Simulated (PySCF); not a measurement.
C₂H₄F₂Si, SMILES F/C=C\[SiH2]F.

The structure is a stationary point at TPSSh-D3(BJ)/def2-SVP. The structure was generated by enumeration; whether it is a known compound was not checked. The values are those of a single conformer.

Method: PBE/def2-TZVP in PySCF.

Gas-phase values at a fixed geometry.

```yaml
total_energy: -567.51560 hartree
highest_occupied_level: -6.80 eV
lowest_empty_level: -1.71 eV
orbital_gap: 5.09 eV
dipole_moment: 0.370 e·Å
quadrupole, principal values (traceless, Buckingham form, about the centre of nuclear charge): -6.53, -0.52, 7.05 D·Å
mean_static_polarisability: 50.0 bohr³ (7.41 Å³)
polarisability_principal_values: 39.6, 48.0, 62.5 bohr³
```
